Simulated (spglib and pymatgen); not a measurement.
Film: ErAsSe, Pnma (No. 62), a = 17.4662 Å, b = 3.8864 Å, c = 3.9000 Å, α = β = γ = 90.00°.

Substrate: Cu, Fm-3m (No. 225), a = b = c = 3.5774 Å, α = β = γ = 90.00°; face (001).

How well do low-index faces of ErAsSe match Cu (001)? Give a small common cell within about 3 % in length and 1 % in angle.

One answer among several that fit: lattice matching after Zur and McGill, cells up to 250 Å², about 3 % in length and 1 % in angle, strain as put on the film; geometry alone, chemistry at the interface ignored.

| film face | film meshes | substrate meshes | area (Å²) | side 1 (Å) | side 2 (Å) | angle (°) | strain 1 (%) | strain 2 (%) |
|---|---|---|---|---|---|---|---|---|
| (100) | 2 | 5 | 32.0 | 5.66 | 5.66 | 90.0 | +2.7 | +2.7 |
| (010) | 2 | 21 | 134.4 | 7.59 | 17.71 | 90.0 | -2.7 | +1.4 |
| (001) | 2 | 21 | 134.4 | 7.59 | 17.71 | 90.0 | -2.4 | +1.4 |
| (110) | 2 | 21 | 134.4 | 7.59 | 17.71 | 90.0 | -2.7 | -1.0 |

Cu: The structure is the DFT-relaxed one (GGA, GGA+U or r2SCAN) of Materials Project entry mp-30.

Structure: Materials Project mp-1102033, relaxed with DFT. By spglib and pymatgen, symprec 0.01 Å.
